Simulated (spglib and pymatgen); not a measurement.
```cif
data_Ba8Mo4Ni4O24
_chemical_formula_sum 'Ba8 Ni4 Mo4 O24'
_space_group_name_H-M_alt 'Fm-3m'
_space_group_IT_number 225
_space_group_name_Hall '-F 4 2 3'
_cell_length_a 8.18445
_cell_length_b 8.18445
_cell_length_c 8.18445
_cell_angle_alpha 90.000
_cell_angle_beta 90.000
_cell_angle_gamma 90.000
loop_
_atom_site_label
_atom_site_type_symbol
_atom_site_symmetry_multiplicity
_atom_site_Wyckoff_symbol
_atom_site_fract_x
_atom_site_fract_y
_atom_site_fract_z
_atom_site_occupancy
Ba1 Ba 8 c 0.25000 0.25000 0.25000 1
Ni1 Ni 4 a 0.00000 0.00000 0.00000 1
Mo1 Mo 4 b 0.50000 0.50000 0.50000 1
O1 O 24 e 0.00000 0.00000 0.26052 1
```

**Question.** List the strongest reflections for Cu Kα radiation (λ = 1.54184 Å).

**Answer.** Simulated powder pattern, Cu Kα, λ = 1.54184 Å (kinematic, ideal powder, no thermal factors, no anomalous dispersion; the 30 strongest lines at most, above 1 %, up to 2θ = 90°):

```json
[
 {"2θ (°)": "18.78", "d (Å)": "4.725", "I/Imax (%)": "2.4", "hkl": "(111)"},
 {"2θ (°)": "21.72", "d (Å)": "4.092", "I/Imax (%)": "2.9", "hkl": "(200)"},
 {"2θ (°)": "30.90", "d (Å)": "2.894", "I/Imax (%)": "100", "hkl": "(220)"},
 {"2θ (°)": "38.09", "d (Å)": "2.363", "I/Imax (%)": "9.5", "hkl": "(222)"},
 {"2θ (°)": "44.27", "d (Å)": "2.046", "I/Imax (%)": "32", "hkl": "(400)"},
 {"2θ (°)": "49.83", "d (Å)": "1.830", "I/Imax (%)": "1.8", "hkl": "(420)"},
 {"2θ (°)": "54.96", "d (Å)": "1.671", "I/Imax (%)": "39", "hkl": "(422)"},
 {"2θ (°)": "64.39", "d (Å)": "1.447", "I/Imax (%)": "19", "hkl": "(440)"},
 {"2θ (°)": "68.83", "d (Å)": "1.364", "I/Imax (%)": "1.1", "hkl": "(442)+(600)"},
 {"2θ (°)": "73.13", "d (Å)": "1.294", "I/Imax (%)": "17", "hkl": "(620)"},
 {"2θ (°)": "77.34", "d (Å)": "1.234", "I/Imax (%)": "2.8", "hkl": "(622)"},
 {"2θ (°)": "81.47", "d (Å)": "1.181", "I/Imax (%)": "6.3", "hkl": "(444)"},
 {"2θ (°)": "89.64", "d (Å)": "1.094", "I/Imax (%)": "21", "hkl": "(642)"}
]
```

The structure is the DFT-relaxed one (GGA, GGA+U or r2SCAN) of Materials Project entry mp-552567. Worked out with spglib and pymatgen to 0.01 Å.
